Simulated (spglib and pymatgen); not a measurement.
```
Pr2Co3Ge5
1.0
    5.68747    -5.98841     0.00000
    5.68747     5.98841     0.00000
   -2.97565     0.00000     5.09061
Pr Co Ge
4 6 10
Direct
  0.59809   0.87119   0.73477
  0.40191   0.12881   0.26523
  0.12881   0.40191   0.76523
  0.87119   0.59809   0.23477
  0.53608   0.26016   0.88570
  0.46392   0.73984   0.11430
  0.73984   0.46392   0.61430
  0.26016   0.53608   0.38570
  0.99737   0.00263   0.75000
  0.00263   0.99737   0.25000
  0.25755   0.06711   0.66516
  0.74245   0.93289   0.33484
  0.93289   0.74245   0.83484
  0.06711   0.25755   0.16516
  0.77723   0.22277   0.75000
  0.22277   0.77723   0.25000
  0.49480   0.50520   0.75000
  0.50520   0.49480   0.25000
  0.23093   0.76907   0.75000
  0.76907   0.23093   0.25000
```

Q: Compute the reciprocal basis b1, b2, b3 (a_i·b_j = 2π δ_ij).

A: rows in 1/Å:
```
 0.5524  -0.5246   0.3229
 0.5524   0.5246   0.3229
 0.0000   0.0000   1.2343
```

Zone volume 0.7153 Å⁻³.

Q: How many irreducible k-points remain of a Γ-centred 6×6×8 mesh, with time reversal?

A: 89 of 288.

The structure is the DFT-relaxed one (GGA, GGA+U or r2SCAN) of Materials Project entry mp-1190002. Analysis: spglib and pymatgen, 0.01 Å.
